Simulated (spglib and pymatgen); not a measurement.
**Ho(FeB)₂ in I4/mmm**

Space group I4/mmm (No. 139); a = 3.4580 Å, b = 3.4580 Å, c = 9.6378 Å, α = 90.00°, β = 90.00°, γ = 90.00°

| atom | site | symmetry | x | y | z |
|---|---|---|---|---|---|
| Ho | 2a | 4/mmm | 0.0000 | 0.0000 | 0.0000 |
| Fe | 4d | -4m2 | 0.0000 | 0.5000 | 0.2500 |
| B | 4e | 4mm | 0.0000 | 0.0000 | 0.3796 |

Q: How many optical modes are there at Γ, of which symmetry, and which show in IR and Raman spectra?

A: Point group 4/mmm, 5 atoms in the primitive cell, 15 modes. Γ = A1g + B1g + 2Eg + 3A2u + 3Eu. Acoustic: A2u + Eu. IR active: 2A2u + 2Eu. Raman active: A1g + B1g + 2Eg. Silent: none. (Labels as in phonopy's character tables, standard setting.)

Coordinates from mp-571500 of the Materials Project (computed, not measured). Worked out with spglib and pymatgen to 0.01 Å.
